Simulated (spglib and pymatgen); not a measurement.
An unreduced description of a crystal follows.

```xyz
2
Lattice="3.6438 3.6438 -3.6438 3.6438 3.6438 0.0000 3.6438 0.0000 3.6438" Properties=species:S:1:pos:R:3 pbc="T T T"
Ag     4.6193     2.9018    -1.1627
Yb     2.7974     1.0799     0.6592
```

Q: Reduce this cell to its standard setting and name the space group.

A: Cubic, point group m-3m, Pearson symbol cP2, CsCl type structure; the primitive cell holds 2 atoms. Sites, in one of the equivalent choices of origin:

Space group Pm-3m (No. 221); a = b = c = 3.6438 Å, α = β = γ = 90.00°

| atom | site | symmetry | x | y | z |
|---|---|---|---|---|---|
| Yb | 1b | m-3m | 0.5000 | 0.5000 | 0.5000 |
| Ag | 1a | m-3m | 0.0000 | 0.0000 | 0.0000 |

Coordinates from mp-2266 of the Materials Project (computed, not measured). By spglib and pymatgen, symprec 0.01 Å.
